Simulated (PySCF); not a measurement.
Gas-phase reaction: NbCl₅ + ClO → NbOCl₃ + 3 Cl

Energies from PySCF (xtb for GFN2), thermal terms from the rigid-rotor harmonic-oscillator model, ideal gas at 1 bar. † marks an energy on the PBE0/def2-TZVP geometry and frequencies; other levels use their own. Open shells (unrestricted): ClO (multiplicity 2, electronic degeneracy 4), Cl (multiplicity 2, electronic degeneracy 6); the rest are closed-shell singlets. GFN2 has no spin-polarisation term. Spin-orbit splitting is ignored; it lowers the true energy and changes the entropy of ClO, Cl. Nb: scalar-relativistic def2 core potential, no spin-orbit coupling. The harmonic model lacks anharmonicity and excited electronic states, which grow with temperature; levels with a mode under 35 cm⁻¹ are left out. Soft modes under 120 cm⁻¹ make the harmonic entropy rough for NbCl₅, NbOCl₃.

ΔH° and ΔS° at 298 K: BLYP/def2-TZVP† 221 kJ, 232 J/K; GFN2-xTB 384 kJ, 224 J/K; M06-2X/def2-TZVP† 222 kJ, 232 J/K; PBE/def2-TZVP† 284 kJ, 232 J/K.

Problem. With the heat capacities included, give log10 K (1 bar) at 500, 600, 800, 1000, 2000 K from BLYP/def2-TZVP†, GFN2-xTB, M06-2X/def2-TZVP†, PBE/def2-TZVP†.

Solution. 
```json
[
 {"T (K)": "500", "BLYP/def2-TZVP†": "-11.0", "GFN2-xTB": "-28.4", "M06-2X/def2-TZVP†": "-11.0", "PBE/def2-TZVP†": "-17.5"},
 {"T (K)": "600", "BLYP/def2-TZVP†": "-7.1", "GFN2-xTB": "-21.7", "M06-2X/def2-TZVP†": "-7.2", "PBE/def2-TZVP†": "-12.6"},
 {"T (K)": "800", "BLYP/def2-TZVP†": "-2.3", "GFN2-xTB": "-13.3", "M06-2X/def2-TZVP†": "-2.3", "PBE/def2-TZVP†": "-6.4"},
 {"T (K)": "1000", "BLYP/def2-TZVP†": "0.6", "GFN2-xTB": "-8.3", "M06-2X/def2-TZVP†": "0.6", "PBE/def2-TZVP†": "-2.7"},
 {"T (K)": "2000", "BLYP/def2-TZVP†": "6.4", "GFN2-xTB": "1.7", "M06-2X/def2-TZVP†": "6.4", "PBE/def2-TZVP†": "4.8"}
]
```
